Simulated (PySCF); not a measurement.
Gas-phase reaction: C3H4 (propyne) + 5 HCl → 3 CH3 + 5 Cl

Method: PySCF energies (xtb for GFN2) plus ideal-gas RRHO corrections (1 bar). The comparison is the NASA 1993 polynomial table, which mixes measured and estimated data. † marks an energy on the PBE0/def2-TZVP geometry and frequencies; other levels use their own. MP2 and CCSD(T) freeze the core. Open shells (unrestricted): CH3 (multiplicity 2), Cl (multiplicity 2, electronic degeneracy 6); the rest are closed-shell singlets. GFN2 has no spin-polarisation term. Spin-orbit splitting is ignored; it lowers the true energy and changes the entropy of Cl. B3LYP is the form with VWN-RPA correlation. MP2 isn't extrapolated to the basis-set limit; its ΔH°(298 K) is 1249.1 kJ in def2-SVP and 1369.0 kJ in def2-TZVPP. CCSD(T) isn't extrapolated to the basis-set limit; its ΔH°(298 K) is 1187.5 kJ in def2-SVP and 1278.5 kJ in def2-TZVPP. The harmonic model lacks anharmonicity and excited electronic states, which grow with temperature; levels with a mode under 35 cm⁻¹ are left out.

| level | ΔH°(298 K), kJ | minus table | ΔG°(600 K), kJ |
|---|---|---|---|
| table | 1324.2 | - | 1187.0 |
| B3LYP/def2-TZVP† | 1237.3 | -86.9 | 1088.9 |
| CCSD(T)/def2-SVP† | 1187.5 | -136.7 | 1039.1 |
| GFN2-xTB | 1450.0 | 125.8 | 1302.9 |
| M06-2X/def2-TZVP† | 1312.4 | -11.8 | 1164.0 |
| MP2/def2-TZVPP† | 1369.0 | 44.8 | 1220.6 |
| PBE/def2-TZVP† | 1342.9 | 18.7 | 1194.5 |
